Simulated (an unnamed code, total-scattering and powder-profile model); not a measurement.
# Zn3InN: reading the sample from its peak shapes and positions

Space group Pm-3m (no. 221), a = 4.2217 Å.

| site | atom | x | y | z |
| --- | --- | --- | --- | --- |
| 1a | In | 0 | 0 | 0 |
| 3c | Zn | 0 | 1/2 | 1/2 |
| 1b | N | 1/2 | 1/2 | 1/2 |

The structure is made up (other elements in a known structure type) and was relaxed with DFT (PBEsol) in that symmetry; it need not be stable.

Simulated profile: kinematic lines, pseudo-Voigt shape with a Gaussian part from the instrument and a Lorentzian part 0.9λ/(D cos θ) + 4ε tan θ from the sample; no absorption or asymmetry.

Set-up: Cu Kα1+Kα2 X-rays, λ = 1.5406 Å (Kα1); 5° to 90° in steps of 0.013°; instrument width H² = U tan²θ + V tan θ + W with U = 0.0174, V = -0.00291, W = 0.0111 deg²; strongest peak 10000 counts, Poisson noise, background 0.5 % of it at low angle.

Reference scan (large, strain-free, randomly oriented crystallites), peaks as picked:

```tsv
2θ (°)	height	FWHM (°)
21.044	3.6	0.122
29.914	10.2	0.148
36.853	100.0	0.161
42.811	52.0	0.178
48.176	1.3	0.216
53.091	2.7	0.151
62.141	26.3	0.135
62.309	12.7	0.070
66.377	0.6	0.167
70.472	1.0	0.121
74.482	22.0	0.144
74.691	11.4	0.088
78.412	7.1	0.147
78.644	3.3	0.110
86.120	1.0	0.149
```

Second sample, same set-up:

```
2θ (°)  height  FWHM (°)
21.039     4.6     0.234
29.938    11.3     0.316
36.869   100.0     0.378
42.835    47.9     0.426
48.185     1.2     0.510
53.140     2.2     0.547
62.195    18.1     0.650
70.535     0.8     0.505
74.562    14.0     0.808
78.499     4.4     0.726
86.269     0.6     0.757
```

Picked widths are read at half the prominence, so those of peaks with close neighbours or at the end of the range are artefacts.

With this source every line has a Kα2 partner of half the height 0.285° tan θ higher; where the pair is resolved both are picked and the widths read narrow. Widths of the Kα1 components of isolated lines, as a doublet fit would give them without noise (reference, second sample): 100 0.106° and 0.223°, 110 0.107° and 0.287°, 111 0.110° and 0.342°, 200 0.112° and 0.393°, 211 0.118° and 0.488°, 220 0.125° and 0.581°, 311 0.138° and 0.724°, 222 0.142° and 0.775°.

**Question.** What is different about the second sample, and by how much?

The peaks are wider. Take the Kα1 widths H, against H₀ of the reference:

| hkl | 2θ (°) | H (°) | H₀ (°) | β cos θ (10⁻³) | 4 sin θ |
| --- | --- | --- | --- | --- | --- |
| 100 | 21.03 | 0.223 | 0.106 | 2.962 | 0.730 |
| 110 | 29.91 | 0.287 | 0.107 | 4.164 | 1.032 |
| 111 | 36.85 | 0.342 | 0.110 | 5.085 | 1.264 |
| 200 | 42.81 | 0.393 | 0.112 | 5.864 | 1.460 |
| 211 | 53.10 | 0.488 | 0.118 | 7.171 | 1.788 |
| 220 | 62.14 | 0.581 | 0.125 | 8.276 | 2.064 |
| 311 | 74.48 | 0.724 | 0.138 | 9.701 | 2.421 |
| 222 | 78.41 | 0.775 | 0.142 | 10.131 | 2.528 |

With β = H − H₀²/H in radians, a Williamson–Hall line β cos θ = 0.9λ/D + 4ε sin θ has intercept 0.048×10⁻³ and slope 3.987×10⁻³, so no size broadening shows and ε ≈ 0.0040.

The simulation used microstrain 0.004.

The run (unnamed code, cell relaxation, PBEsol, Zn3InN, 5 atoms, k-mesh 7×7×7, cutoff 420 eV) took 4.1 s on 4 threads of AMD EPYC 9R14 (Zen 4), shared host.

[Logs are printed without paths, hosts, clocks, repeated set-up lines and the standing remarks that a program may print on its own settings, such as how far it seeks lower states.]

[A formula made up here can match a known compound.]
